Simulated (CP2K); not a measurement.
A self-consistent single point of a (001) slab of Be (cut from a parent of space group no. 194; 4 atoms in the cell) with CP2K.

Level of theory: PBE, GPW, DZVP-MOLOPT-SR-GTH basis, GTH-PBE potentials (GTH_POTENTIALS) (CP2K 2026.2).

The change in words: vacuum of 6 angstrom (first run: 14 Å); SURFACE_DIPOLE_CORRECTION: default → T. Reference geometry:
```
Be
1.0
    2.27855     0.00000     0.00000
   -1.13928     1.97328     0.00000
    0.00000     0.00000    19.34311
Be
4
Direct
  0.66667   0.33333   0.36189
  0.33333   0.66667   0.45396
  0.66667   0.33333   0.54604
  0.33333   0.66667   0.63811
```

Reference input (self-consistent single point, DFT PBE, GPW, DZVP-MOLOPT-SR-GTH basis, GTH-PBE potentials (GTH_POTENTIALS)): CUTOFF = 600 Ry; REL_CUTOFF = 40 Ry; SMEAR/METHOD = FERMI_DIRAC; ELECTRONIC_TEMPERATURE = 1160.45 K; KPOINTS/SCHEME = MONKHORST-PACK 8 8 1; GAMMA_CENTERED = T; XC_FUNCTIONAL = PBE; Be/BASIS_SET = DZVP-MOLOPT-SR-GTH-q4; Be/POTENTIAL = GTH-PBE-q4; METHOD = GPW; EPS_DEFAULT = 1e-11; NGRIDS = 5. This run's input differs from it in these lines:

```diff
@@ -11,2 +11,4 @@
     POTENTIAL_FILE_NAME GTH_POTENTIALS
+    SURFACE_DIPOLE_CORRECTION T
+    SURF_DIP_DIR Z
     &QS
@@ -66,3 +68,3 @@
       B -1.13927500 1.97328200 0.00000000
-      C 0.00000000 0.00000000 19.34311200
+      C 0.00000000 0.00000000 11.34310900
       PERIODIC XYZ
@@ -70,6 +72,6 @@
     &COORD
-      Be       1.13927614     0.65776001     7.00000143
-      Be      -0.00000114     1.31552199     8.78101847
-      Be       1.13927614     0.65776001    10.56209353
-      Be      -0.00000114     1.31552199    12.34311057
+      Be       1.13927614     0.65776001     3.00000278
+      Be      -0.00000114     1.31552199     4.78101836
+      Be       1.13927614     0.65776001     6.56209064
+      Be      -0.00000114     1.31552199     8.34310622
     &END COORD
```

Output (repeated stretches shortened):

```
 SCF WAVEFUNCTION OPTIMIZATION

  Step     Update method      Time    Convergence         Total energy    Change

 *******************************************************************************
 *   ___                                                                       *
 *  /   \                                                                      *
 * [ABORT]                                                                     *
 *  \___/       Dipole correction needs more vacuum space above the surface    *
 *    |                                                                        *
   [... lines left out ...]
 * / \                                                    surface_dipole.F:207 *
 *******************************************************************************

 ===== Routine Calling Stack =====

            9 calc_dipsurf_potential
            8 qs_ks_build_kohn_sham_matrix
            7 rebuild_ks_matrix
            6 qs_ks_update_qs_env
            5 scf_env_do_scf_inner_loop
            4 scf_env_do_scf
            3 qs_energies
            2 qs_forces
            1 CP2K
Abort(1) on node 0 (rank 0 in comm 0): application called MPI_Abort(MPI_COMM_WORLD, 1) - process 0
```

The program stopped with an error. 

The starting cell has typed, rounded lattice constants, without a prior relaxation at this level. The slab is cut from that crystal, and its faces are unrelaxed. Its lattice was rescaled by up to half a per cent. Values carry the incompleteness of an atom-centred basis.
